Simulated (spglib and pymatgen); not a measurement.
TiBr4: one structure

The cell below is in an arbitrary setting: basis, origin, orientation and order of atoms are not standard.

```cif
data_Br32Ti8
_chemical_formula_sum 'Br32 Ti8'
_space_group_name_H-M_alt 'P 1'
_space_group_IT_number 1
_cell_length_a 16.18492
_cell_length_b 19.82240
_cell_length_c 16.18492
_cell_angle_alpha 90.000
_cell_angle_beta 60.000
_cell_angle_gamma 35.264
loop_
_space_group_symop_operation_xyz
  'x, y, z'
loop_
_atom_site_label
_atom_site_type_symbol
_atom_site_fract_x
_atom_site_fract_y
_atom_site_fract_z
_atom_site_occupancy
Br1 Br 0.83559 0.27492 0.10320 1
Br2 Br 0.59941 0.77456 0.34398 1
Br3 Br 0.60373 0.77456 0.83966 1
Br4 Br 0.38931 0.74784 0.31302 1
Br5 Br 0.61249 0.26572 0.09860 1
Br6 Br 0.09941 0.77456 0.33966 1
Br7 Br 0.83143 0.77908 0.60736 1
Br8 Br 0.60805 0.27024 0.33534 1
Br9 Br 0.81355 0.29696 0.60320 1
Br10 Br 0.59497 0.77908 0.58072 1
Br11 Br 0.11237 0.76592 0.83534 1
Br12 Br 0.58125 0.29696 0.59860 1
Br13 Br 0.09509 0.27888 0.84398 1
Br14 Br 0.36223 0.27492 0.84426 1
Br15 Br 0.10805 0.27024 0.33966 1
Br16 Br 0.60373 0.27024 0.83966 1
Br17 Br 0.80939 0.80112 0.10736 1
Br18 Br 0.34939 0.26572 0.33506 1
Br19 Br 0.84523 0.76988 0.83506 1
Br20 Br 0.13453 0.24368 0.07656 1
Br21 Br 0.07293 0.80112 0.60276 1
Br22 Br 0.10417 0.76988 0.10276 1
Br23 Br 0.31399 0.80112 0.86630 1
Br24 Br 0.10329 0.27492 0.57656 1
Br25 Br 0.37603 0.26572 0.07196 1
Br26 Br 0.85807 0.77908 0.34426 1
Br27 Br 0.39807 0.24368 0.57196 1
Br28 Br 0.89347 0.24368 0.81302 1
Br29 Br 0.37187 0.76988 0.57612 1
Br30 Br 0.39391 0.74784 0.07612 1
Br31 Br 0.62621 0.74784 0.08072 1
Br32 Br 0.81815 0.29696 0.36630 1
Ti1 Ti 0.58113 0.41435 0.60096 1
Ti2 Ti 0.36503 0.89175 0.57836 1
Ti3 Ti 0.34243 0.15305 0.33966 1
Ti4 Ti 0.60373 0.15305 0.83966 1
Ti5 Ti 0.60373 0.89175 0.83966 1
Ti6 Ti 0.84243 0.15305 0.10096 1
Ti7 Ti 0.86503 0.89175 0.33966 1
Ti8 Ti 0.62633 0.63045 0.07836 1
```

### Question
Find the space group, the conventional cell and the occupied Wyckoff positions.

### Answer
Cubic, point group m-3, Pearson symbol cP40; the primitive cell holds 40 atoms. Sites, in one of the equivalent choices of origin:

Space group Pa-3 (No. 205); a = b = c = 11.444 Å, α = β = γ = 90.00°

```csv
atom,site,symmetry,x,y,z
Ti,8c,.3.,0.1306,0.1306,0.1306
Br,8c,.3.,0.2478,0.2478,0.2478
Br,24d,1,0.0110,0.2479,0.0156
```

Coordinates from mp-569814 of the Materials Project (computed, not measured). Analysis: spglib and pymatgen, 0.01 Å.
